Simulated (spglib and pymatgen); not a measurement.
Simulated powder pattern, Co Kα, λ = 1.79026 Å (kinematic, ideal powder, no thermal factors, no anomalous dispersion; the 14 strongest lines at most, above 1 %, up to 2θ = 90°):

```tsv
2θ (°)	I/Imax (%)
15.46	100
26.94	52
33.65	11
35.57	96
37.23	30
43.62	11
46.55	56
47.60	11
54.61	32
55.54	40
61.43	20
67.72	14
68.77	11
75.32	14
```

Question: To which candidate does the pattern belong?
A. Cs3PSe4, Pnma (No. 62), a = 10.0743 Å, b = 12.1299 Å, c = 10.0306 Å, α = β = γ = 90.00°
B. CsTaSe3, P6₃mc (No. 186), a = b = 7.6844 Å, c = 6.1853 Å, α = β = 90.00°, γ = 120.00°
C. TaWSe4, P-6m2 (No. 187), a = b = 3.4025 Å, c = 13.5755 Å, α = β = 90.00°, γ = 120.00°
D. Cs8Ta6O19, I4/m (No. 87), a = b = 9.9696 Å, c = 14.0141 Å, α = β = γ = 90.00°

Answer: B, CsTaSe3, P6₃mc (No. 186), a = b = 7.6844 Å, c = 6.1853 Å, α = β = 90.00°, γ = 120.00°

Other candidates: TaWSe4, DFT-relaxed, Materials Project mp-1217821; Cs8Ta6O19, DFT-relaxed, Materials Project mp-542069; Cs3PSe4, DFT-relaxed, Materials Project mp-583193.

Structure: Materials Project mp-1225880, relaxed with DFT. By spglib and pymatgen, symprec 0.01 Å.
